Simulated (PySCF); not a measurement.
Gas-phase reaction: 2 SH = H2S2

Computed with PySCF and rigid-rotor harmonic-oscillator thermochemistry at 1 bar. † marks an energy on the PBE0/def2-TZVP geometry and frequencies; other levels use their own. 6-31G* has spherical d functions here. Open shells (unrestricted): SH (multiplicity 2, electronic degeneracy 4); the rest are closed-shell singlets. Spin-orbit splitting is ignored; it lowers the true energy and changes the entropy of SH. B3LYP is the form with VWN-RPA correlation. No R ln 2 is added for the mirror-image form of H2S2. The harmonic model lacks anharmonicity and excited electronic states, which grow with temperature; levels with a mode under 35 cm⁻¹ are left out. Internal rotation in H2S2 is treated as a harmonic vibration of one conformer, which makes the entropy rough.

ΔH° and ΔS° at 298 K: B3LYP/def2-TZVP† -249 kJ, -145 J/K; HF/6-31G* -106 kJ, -145 J/K; M06-2X/def2-TZVP† -272 kJ, -145 J/K.

### Question
With the heat capacities included, give log10 K (1 bar) at 500, 800, 1800, 2000, 2500 K from B3LYP/def2-TZVP†, HF/6-31G*, M06-2X/def2-TZVP†.

### Answer
```csv
T (K),B3LYP/def2-TZVP†,HF/6-31G*,M06-2X/def2-TZVP†
500,18.4,3.5,20.8
800,8.6,-0.7,10.1
1800,-0.3,-4.6,0.3
2000,-1.0,-4.8,-0.4
2500,-2.3,-5.4,-1.8
```
